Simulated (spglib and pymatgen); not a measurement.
This cell was written in a non-standard basis with a shifted origin.

```cif
data_LaMg2Si2
_chemical_formula_sum 'La1 Mg2 Si2'
_space_group_name_H-M_alt 'P 1'
_space_group_IT_number 1
_cell_length_a 8.43020
_cell_length_b 5.81427
_cell_length_c 4.31640
_cell_angle_alpha 90.000
_cell_angle_beta 120.798
_cell_angle_gamma 46.394
loop_
_space_group_symop_operation_xyz
  'x, y, z'
loop_
_atom_site_label
_atom_site_type_symbol
_atom_site_fract_x
_atom_site_fract_y
_atom_site_fract_z
_atom_site_occupancy
La1 La 0.75972 0.70714 0.16094 1
Mg1 Mg 0.25972 0.70714 0.66094 1
Mg2 Mg 0.75972 0.20714 0.66094 1
Si1 Si 0.25972 0.40621 0.16094 1
Si2 Si 0.25972 0.00807 0.16094 1
```

### Question
What is the symmetry of this crystal? Give space group, standard cell and sites.

### Answer
Tetragonal, point group 4/mmm, Pearson symbol tP5; the primitive cell holds 5 atoms. Sites, in one of the equivalent choices of origin:

Space group P4/mmm (No. 123); a = b = 4.3164 Å, c = 5.8143 Å, α = β = γ = 90.00°

```csv
atom,site,symmetry,x,y,z
La,1a,4/mmm,0.0000,0.0000,0.0000
Mg,2e,mmm.,0.0000,0.5000,0.5000
Si,2h,4mm,0.5000,0.5000,0.1991
```

Structure: Materials Project mp-1206521, relaxed with DFT. (spglib and pymatgen; tolerance 0.01 Å.)
